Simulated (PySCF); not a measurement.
Gas-phase reaction: 3 Al(CH3)3 = 3 AlH(CH3)2 + C3H6 (cyclic)

Energies from PySCF, thermal terms from the rigid-rotor harmonic-oscillator model, ideal gas at 1 bar. † marks an energy on the PBE0/def2-TZVP geometry and frequencies; other levels use their own. MP2 and CCSD(T) freeze the core. 6-31G* has spherical d functions here. All species are closed-shell singlets. B3LYP is the form with VWN-RPA correlation. Methyl groups turn as free rotors in Al(CH3)3, AlH(CH3)2. AlH(CH3)2: computed as isolated molecules; such fragments, hydroxides, amides, oligomers or adducts are transient or little studied in the gas. MP2 isn't extrapolated to the basis-set limit; its ΔH°(298 K) is 211.3 kJ in def2-SVP and 242.8 kJ in def2-TZVPP. CCSD(T) isn't extrapolated to the basis-set limit. The harmonic model lacks anharmonicity and excited electronic states, which grow with temperature; levels with a mode under 35 cm⁻¹ are left out.

```tsv
level	ΔE electronic, kJ	ΔH°(298 K), kJ	ΔS°(298 K), J/K	ΔG°(1000 K), kJ
B3LYP/6-31G*	228	212	127	88
BLYP/def2-TZVP†	237	223	126	102
CCSD(T)/def2-SVP†	219	205	126	84
HF/6-31G*	204	190	128	67
MP2/def2-SVP†	225	211	126	90
PBE/def2-SVP	232	218	125	97
PBE0/def2-QZVP†	249	235	126	114
PBE0/def2-SVP†	235	221	126	100
PBE0/def2-TZVP	246	232	126	111
r2SCAN/def2-TZVP†	260	246	126	125
ωB97M-V/def2-TZVP†	254	240	126	119
```
ΔH° is lowest at HF/6-31G* and highest at r2SCAN/def2-TZVP†. No reference value is set beside these.
